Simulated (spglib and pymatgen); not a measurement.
```cif
data_Cu8Nd6O4P8
_chemical_formula_sum 'Nd6 Cu8 P8 O4'
_space_group_name_H-M_alt 'I4/mmm'
_space_group_IT_number 139
_space_group_name_Hall '-I 4 2'
_cell_length_a 3.99072
_cell_length_b 3.99072
_cell_length_c 26.54157
_cell_angle_alpha 90.000
_cell_angle_beta 90.000
_cell_angle_gamma 90.000
loop_
_atom_site_label
_atom_site_type_symbol
_atom_site_symmetry_multiplicity
_atom_site_Wyckoff_symbol
_atom_site_fract_x
_atom_site_fract_y
_atom_site_fract_z
_atom_site_occupancy
Nd1 Nd 4 e 0.00000 0.00000 0.29521 1
Nd2 Nd 2 a 0.00000 0.00000 0.00000 1
Cu1 Cu 8 g 0.00000 0.50000 0.09406 1
P1 P 4 e 0.00000 0.00000 0.45803 1
P2 P 4 e 0.00000 0.00000 0.14072 1
O1 O 4 d 0.00000 0.50000 0.25000 1
```

Task: How many optical modes are there at Γ, of which symmetry, and which show in IR and Raman spectra?

Result: Point group 4/mmm, 13 atoms in the primitive cell, 39 modes. Γ = 4A1g + 2B1g + 6Eg + 6A2u + B2u + 7Eu. Acoustic: A2u + Eu. IR active: 5A2u + 6Eu. Raman active: 4A1g + 2B1g + 6Eg. Silent: B2u. (Labels as in phonopy's character tables, standard setting.)…

Task: State what symmetry allows for the dielectric, piezoelectric and elastic tensors.

Result: 
```
Quantity                                                                               Result
------------------------  -------------------------------------------------------------------
Point group                                                                             4/mmm
Centre of inversion                                                                       yes
Chiral (Sohncke) group                                                                     no
Spontaneous polarisation                                                            forbidden
Dielectric tensor                                       2 independent; non-zero ε11, ε22, ε33
Piezoelectric tensor                                                                 all zero
Elastic tensor            6 independent; non-zero C11, C12, C13, C22, C23, C33, C44, C55, C66
```

(Cartesian frame: a along x, b in the xy plane; Voigt indices.)

Coordinates from mp-1209832 of the Materials Project (computed, not measured). By spglib and pymatgen, symprec 0.01 Å.
